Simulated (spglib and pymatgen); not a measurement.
## TiP structure problem

Space group P6₃/mmc (No. 194); a = b = 3.499 Å, c = 11.682 Å, α = β = 90.00°, γ = 120.00°

```tsv
atom	site	symmetry	x	y	z
Ti	4f	3m.	0.3333	0.6667	0.1165
P	2d	-6m2	0.6667	0.3333	0.2500
P	2a	-3m.	0.0000	0.0000	0.0000
```

Question: Which reflections appear in the electron diffraction pattern down [210]?

Answer: one of each Friedel pair, out to 0.89 1/Å (kinematic intensities, thin crystal, no double diffraction; above 0.5 % of the strongest):

| hkl | g (1/Å) | d (Å) | I (%) |
|---|---|---|---|
| 002 | 0.171 | 5.841 | 2.8 |
| 004 | 0.342 | 2.920 | 3.5 |
| 006 | 0.514 | 1.947 | 4.1 |
| 1 -2 0 | 0.572 | 1.750 | 100 |
| 1 -2 4 | 0.666 | 1.501 | 1.8 |
| 1 -2 -4 | 0.666 | 1.501 | 1.8 |
| 008 | 0.685 | 1.460 | 57 |
| 1 -2 6 | 0.768 | 1.301 | 1.7 |
| 1 -2 -6 | 0.768 | 1.301 | 1.7 |
| 0 0 10 | 0.856 | 1.168 | 3.3 |
| 1 -2 8 | 0.892 | 1.121 | 28 |
| 1 -2 -8 | 0.892 | 1.121 | 28 |

Coordinates from mp-739 of the Materials Project (computed, not measured). (spglib and pymatgen; tolerance 0.01 Å.)
